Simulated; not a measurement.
Subject: the strain energy of MgO, cell A over cell B. The value is E(A) − E(B), in meV per atom.

A: MgO (wurtzite, P6₃mc), 4 atoms in the cell, strained: lattice held at the given values; this is a cell whose start was taken from, or built on, an entry of a structure database, and that this text hasn't matched to a measured one, k-point mesh 11×11×6 on the run's own vectors.
```
MgO
1.0
    3.17548     0.00000     0.00000
   -1.58774     2.75004     0.00000
    0.00000     0.00000     5.08254
Mg O
2 2
Direct
  0.33333   0.66667   0.01069
  0.66667   0.33333   0.51069
  0.33333   0.66667   0.39391
  0.66667   0.33333   0.89391
```

B: MgO (wurtzite, P6₃mc), 4 atoms in the cell, strained: lattice held at the given values; this is a cell whose start was taken from, or built on, an entry of a structure database, and that this text hasn't matched to a measured one, k-point mesh 10×10×6 on the run's own vectors.
```
MgO
1.0
    3.30779     0.00000     0.00000
   -1.65389     2.86463     0.00000
    0.00000     0.00000     4.98288
Mg O
2 2
Cartesian
  0.00000   1.90975   0.01076
  1.65389   0.95488   2.50220
  0.00000   1.90975   2.00531
  1.65389   0.95488   4.49675
```

Plane-wave PAW calculations with the program, its default PAW set, cutoff 420 eV, 500 eV for r2SCAN. The structures are at rest with PBE, within the held lattices; other levels are single points on them. HSE06 runs on coarser k-point meshes, mended by the PBE difference between the two meshes. Neutral cells; Fermi-Dirac smearing of at most 0.05 eV in the solids, energies taken to zero width. The lattices are those relaxed with PBE or held as stated, so at other levels the solids can be strained, which adds to the spread. A dispersion term (D3(BJ), or D4 for r2SCAN) was computed beside these levels and is taken off wherever the name lacks it. The PAW files were made for PBE and serve at the other functionals too. Space groups of crystals are read within 0.01 Å. Nuclei at rest; no vibrational terms.

Question: What is the computed value (r2SCAN)?

Answer: 24 meV/atom for A less B, so MgO (wurtzite, P6₃mc) (B) lies lower.

Question: How does the value move with the functional?

Answer: 
```tsv
Functional	value (meV/atom)	less r2SCAN
PBE	42	18
HSE06	23	-1
```

The levels shown span 19 meV/atom, from HSE06 (23) to PBE (42).
